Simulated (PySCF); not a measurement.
Gas-phase reaction: Ga2F6 + 2 BrF ⇌ 2 GaBr + 4 F2

Method: PySCF energies plus ideal-gas RRHO corrections (1 bar). † marks an energy on the PBE0/def2-TZVP geometry and frequencies; other levels use their own. 6-31G* has spherical d functions here. All species are closed-shell singlets. Br, Ga: all electrons, no relativistic terms. Ga2F6: computed as isolated molecules; such fragments, hydroxides, amides, oligomers or adducts are transient or little studied in the gas.

HF/6-31G* gives ΔH°(298 K) = 2096 kJ.

### Question
What do M06-2X/def2-TZVP†, LDA/def2-TZVP†, HF/def2-TZVP† give?

### Answer
M06-2X/def2-TZVP†: 2123 kJ; LDA/def2-TZVP†: 2018 kJ; HF/def2-TZVP†: 2153 kJ. For scale, ΔH°(298 K) is 2096 kJ at this level, 2001 kJ at ωB97M-V/def2-TZVP†, and runs from 1822 to 2170 kJ over the 18 levels computed († marks an energy on the PBE0/def2-TZVP geometry).
